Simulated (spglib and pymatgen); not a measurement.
Space group Imm2 (No. 44); a = 3.9859 Å, b = 11.7249 Å, c = 5.5363 Å, α = 90.00°, β = 90.00°, γ = 90.00°

```csv
atom,site,symmetry,x,y,z
Cu,4d,m..,0.0000,0.1669,0.2616
Ge,2b,mm2,0.0000,0.5000,0.2332
Se,4d,m..,0.5000,0.1700,0.4993
Se,2a,mm2,0.0000,0.0000,0.0070
```

Task: List all atoms of the conventional cell.

Result: 12 atoms, in fractional coordinates:

```
atom       x       y       z
----  ------  ------  ------
Cu    0.0000  0.1669  0.2616
Cu    0.0000  0.8331  0.2616
Cu    0.5000  0.3331  0.7616
Cu    0.5000  0.6669  0.7616
Ge    0.0000  0.5000  0.2332
Ge    0.5000  0.0000  0.7332
Se    0.0000  0.3300  0.9993
Se    0.0000  0.6700  0.9993
Se    0.5000  0.1700  0.4993
Se    0.5000  0.8300  0.4993
Se    0.0000  0.0000  0.0070
Se    0.5000  0.5000  0.5070
```

The structure is the DFT-relaxed one (GGA, GGA+U or r2SCAN) of Materials Project entry mp-4728. (spglib and pymatgen; tolerance 0.01 Å.)
